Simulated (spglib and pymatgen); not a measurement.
## Hf(FeGe)6: a form to analyse

```
Hf(FeGe)6
1.0
    5.04743     0.00000     0.00000
   -2.52372     4.37120     0.00000
    0.00000     0.00000     8.14786
Hf Fe Ge
1 6 6
Direct
  0.00000   0.00000   0.00000
  0.00000   0.50000   0.24908
  0.00000   0.50000   0.75092
  0.50000   0.00000   0.24908
  0.50000   0.00000   0.75092
  0.50000   0.50000   0.24908
  0.50000   0.50000   0.75092
  0.00000   0.00000   0.65776
  0.00000   0.00000   0.34224
  0.66667   0.33333   0.00000
  0.33333   0.66667   0.00000
  0.66667   0.33333   0.50000
  0.33333   0.66667   0.50000
```

**Question.** Give the reciprocal lattice vectors (with 2π) and the volume of the Brillouin zone.

**Answer.** rows in 1/Å:
```
1.2448  0.7187  0.0000
0.0000  1.4374  0.0000
0.0000  0.0000  0.7711
```

Zone volume 1.380 Å⁻³.

**Question.** How many irreducible k-points remain of a Γ-centred 12×12×4 mesh, with time reversal?

**Answer.** 57 of 576.

Structure: Materials Project mp-19725, relaxed with DFT. By spglib and pymatgen, symprec 0.01 Å.
